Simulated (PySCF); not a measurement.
Gas-phase reaction: 2 F + O ⇌ F2O

Method: PySCF energies (xtb for GFN2) plus ideal-gas RRHO corrections (1 bar). The comparison is the NASA 1993 polynomial table, which mixes measured and estimated data. † marks an energy on the PBE0/def2-TZVP geometry and frequencies; other levels use their own. MP2 and CCSD(T) freeze the core. 6-31G* has spherical d functions here. Open shells (unrestricted): F (multiplicity 2), O (multiplicity 3); the rest are closed-shell singlets. GFN2 has no spin-polarisation term. Spin-orbit splitting is ignored; it lowers the true energy and changes the entropy of F, O. B3LYP is the form with VWN-RPA correlation. MP2 isn't extrapolated to the basis-set limit. CCSD(T) isn't extrapolated to the basis-set limit. The table's entry may be an old estimate for F2O (not checked at source).

```
level                ΔH°(298 K), kJ
-------------------  --------------
table                        -383.4
B3LYP/6-31G*             (withheld)
B3LYP/def2-TZVP†         (withheld)
BLYP/def2-TZVP†          (withheld)
CCSD(T)/def2-TZVPP†          -344.1
GFN2-xTB                 (withheld)
HF/6-31G*                     173.0
MP2/def2-SVP†                -324.5
MP2/def2-TZVPP†              -389.5
PBE/def2-SVP                 -525.8
ωB97X-V/def2-TZVP†           -394.5
```

### Question
Complete the blanks.

### Answer

- B3LYP/6-31G*, ΔH°(298 K), kJ: -404.9
- B3LYP/def2-TZVP†, ΔH°(298 K), kJ: -382.3
- BLYP/def2-TZVP†, ΔH°(298 K), kJ: -462.8
- GFN2-xTB, ΔH°(298 K), kJ: -795.3
